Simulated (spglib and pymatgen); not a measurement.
Space group R-3m, hexagonal axes (No. 166); a = b = 4.173 Å, c = 24.315 Å, α = β = 90.00°, γ = 120.00°

```tsv
atom	site	symmetry	x	y	z
Cs	3a	-3m	0.0000	0.0000	0.0000
Sm	3b	-3m	0.0000	0.0000	0.5000
S	6c	3m	0.0000	0.0000	0.2283
```

### Question
Expand the sites to the full conventional cell.

### Answer
12 atoms, in fractional coordinates:

| atom | x | y | z |
|---|---|---|---|
| Cs | 0.0000 | 0.0000 | 0.0000 |
| Cs | 0.3333 | 0.6667 | 0.6667 |
| Cs | 0.6667 | 0.3333 | 0.3333 |
| Sm | 0.0000 | 0.0000 | 0.5000 |
| Sm | 0.3333 | 0.6667 | 0.1667 |
| Sm | 0.6667 | 0.3333 | 0.8333 |
| S | 0.0000 | 0.0000 | 0.2283 |
| S | 0.0000 | 0.0000 | 0.7717 |
| S | 0.3333 | 0.6667 | 0.4384 |
| S | 0.3333 | 0.6667 | 0.8950 |
| S | 0.6667 | 0.3333 | 0.1050 |
| S | 0.6667 | 0.3333 | 0.5616 |

Structure: Materials Project mp-9082, relaxed with DFT. Worked out with spglib and pymatgen to 0.01 Å.
